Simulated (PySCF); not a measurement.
Exercise with solution: oscillator strength and radiative lifetime

C₂H₆O₂Si₂, SMILES C1=CO[SiH2][SiH2]O1.

Geometry optimised at B3LYP-D3(BJ)/def2-SVP. This is a generated structure with no PubChem entry under its InChIKey; it may be hypothetical.

TDA-PBE0/def2-SVPD in PySCF 2.14.0 puts the first singlet state with f over 0.02 at 5.61 eV (vertical), with the transition dipole (0.000, 0.000, 0.427) in atomic units.

**Question.** Find the oscillator strength, the wavelength and the radiative lifetime that this transition would have in vacuum if emission retraced absorption.

**Answer.** 
|μ|² = 0.1823 au, so |μ| = 1.09 D. ΔE = 5.61/27.211 = 0.2062 hartree. f = (2/3) ΔE |μ|² = 0.025 (the program prints 0.025).
λ = 1239.84/5.61 = 221 nm; ν = 45248 cm⁻¹.
Einstein's coefficient A = 0.6670 ν² f s⁻¹ (ν in cm⁻¹) = 3.4e7 s⁻¹, so τ = 1/A = 29 ns. This state is S3; the lower singlets have f = 0.001, 0.001. The figure is the radiative limit of this one transition; relaxation, internal conversion, crossing to triplets and a medium change what is measured.
